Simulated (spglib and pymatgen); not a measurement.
CuBH4ClO4: one structure

A powder of CuBH4ClO4 is tetragonal.

Simulated powder pattern, Mo Kα, λ = 0.71073 Å (kinematic, ideal powder, no thermal factors, no anomalous dispersion; the 18 strongest lines at most, above 1 %, up to 2θ = 45°):

```csv
2θ (°),I/Imax (%)
7.06,77
9.32,57
9.66,23
13.19,71
14.97,13
15.61,100
18.69,13
20.49,38
20.92,45
21.08,9.8
24.45,38
26.56,9.6
27.87,30
28.20,8.9
29.76,12
30.95,17
35.62,14
36.41,15
```

**Question.** What lattice and cell parameters give these lines?

**Answer.** Centring P, a = b = 6.1884 Å, c = 5.7757 Å, α = β = γ = 90.00°. Lines: 7.06° (001), 9.32° (110), 9.66° (101), 13.19° (200), 14.97° (201), 15.61° (102), 18.69° (220), 20.49° (212)+(122), 20.92° (310)+(130), 21.08° (301), 24.45° (302), 26.56° (400), 27.87° (232)+(322), 28.20° (330), 29.76° (240)+(420), 30.95° (412)+(142), 35.62° (314)+(134), 36.41° (342)+(432). The structure behind the pattern has space group P4/n, origin choice 1 (No. 85); the lines alone need not fix it.

Coordinates from mp-1191142 of the Materials Project (computed, not measured). Worked out with spglib and pymatgen to 0.01 Å.
